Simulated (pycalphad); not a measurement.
**Mg-Cu-Al at 777 °C**

Source of the numbers: pycalphad with the COST 507 light-alloy database (1999); pressure 1 atm. The database dates from 1999; later assessments differ in places, in temperatures and in the compounds included. Phase fractions are per mole of atoms.

### Question
What is the equilibrium state of Mg-50.46Cu-9.607Al (wt.%)?

### Answer
liquid 1.000 (50.5 Cu, 9.6 Al wt.%).

### Question
What is the equilibrium state of Mg-50.05Cu-17.73Al (wt.%)?

### Answer
liquid 0.860 (47.6 Cu, 17.9 Al wt.%); LAVES_C15 0.140 (63.1 Cu, 16.9 Al wt.%).

### Question
What is the equilibrium state of Mg-21.21Cu-25.17Al (wt.%)?

### Answer
liquid 1.000 (21.2 Cu, 25.2 Al wt.%).

### Question
What is the equilibrium state of Mg-42.45Cu-5.265Al (wt.%)?

### Answer
liquid 1.000 (42.4 Cu, 5.3 Al wt.%).

Database names, with the compositions (at.%) that they take in these runs: LAVES_C15: Cu 41 Mg 34 Al 26.
